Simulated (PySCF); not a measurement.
GeH8N2Si, SMILES N[SiH2][NH][GeH3].

Geometry optimised at r2SCAN-D4/def2-SVP. This is a generated structure with no PubChem entry under its InChIKey; it may be hypothetical. One conformer was computed; it need not be the lowest.

Two levels are set side by side: TDA-PBE/def2-SVPD (PySCF) and TDA-ωB97X/def2-SVPD (PySCF). Vertical, same geometry. The lowest singlet is HOMO→LUMO 95 % with PBE and HOMO→LUMO 67 %, HOMO→LUMO+1 12 % with the other functional; states are paired by order. Differences are taken from unrounded values.

| quantity | TDA-ωB97X | TDA-PBE | TDA-PBE minus TDA-ωB97X |
|---|---|---|---|
| lowest singlet excitation (eV) | 6.59 | 5.42 | -1.17 |
| lowest triplet excitation (TDA) (eV) | 6.28 | 5.17 | -1.12 |
| first bright state (f over 0.05) (eV) | 8.32 | 6.23 | -2.09 |
| its oscillator strength | 0.18 | 0.05 | -0.13 |

Functionals without exact exchange tend to place singlet excitations lower, as here. Differences between two approximate levels are no errors against the true value.

Rough cost on one machine, each run with all the roots and properties that it gave: TDA-ωB97X against TDA-PBE about 5 times.
